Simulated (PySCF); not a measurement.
Gas-phase reaction: 3 Ge₂H₆ + 2 HBr ⇌ 5 GeH₄ + GeBr₂

Computed with PySCF and rigid-rotor harmonic-oscillator thermochemistry at 1 bar. † marks an energy on the PBE0/def2-TZVP geometry and frequencies. MP2 freezes the core. All species are closed-shell singlets. B3LYP is the form with VWN-RPA correlation. Br, Ge: all electrons, no relativistic terms. MP2 isn't extrapolated to the basis-set limit; its ΔH°(298 K) is -26.8 kJ in def2-SVP and -8.8 kJ in def2-TZVPP. The harmonic model lacks anharmonicity and excited electronic states, which grow with temperature; levels with a mode under 35 cm⁻¹ are left out. Internal rotation in Ge₂H₆ is treated as a harmonic vibration of one conformer, which makes the entropy rough. Soft modes under 120 cm⁻¹ make the harmonic entropy rough for GeBr₂.

ΔH° and ΔS° at 298 K: B3LYP/def2-TZVP† -67 kJ, 108 J/K; BLYP/def2-TZVP† -85 kJ, 108 J/K; HF/def2-TZVP† -75 kJ, 108 J/K; MP2/def2-SVP† -27 kJ, 108 J/K; MP2/def2-TZVPP† -9 kJ, 108 J/K.

### Question
With the heat capacities included, give log10 K (1 bar) at 500, 1200, 1400, 1600, 1800 K from B3LYP/def2-TZVP†, BLYP/def2-TZVP†, HF/def2-TZVP†, MP2/def2-SVP†, MP2/def2-TZVPP†.

### Answer
```
T (K)  B3LYP/def2-TZVP†  BLYP/def2-TZVP†  HF/def2-TZVP†  MP2/def2-SVP†  MP2/def2-TZVPP†
-----  ----------------  ---------------  -------------  -------------  ---------------
500                12.4             14.3           13.2            8.2              6.4
1200                7.5              8.3            7.8            5.7              4.9
1400                6.9              7.5            7.2            5.4              4.7
1600                6.4              7.0            6.6            5.1              4.5
1800                6.0              6.5            6.2            4.8              4.3
```
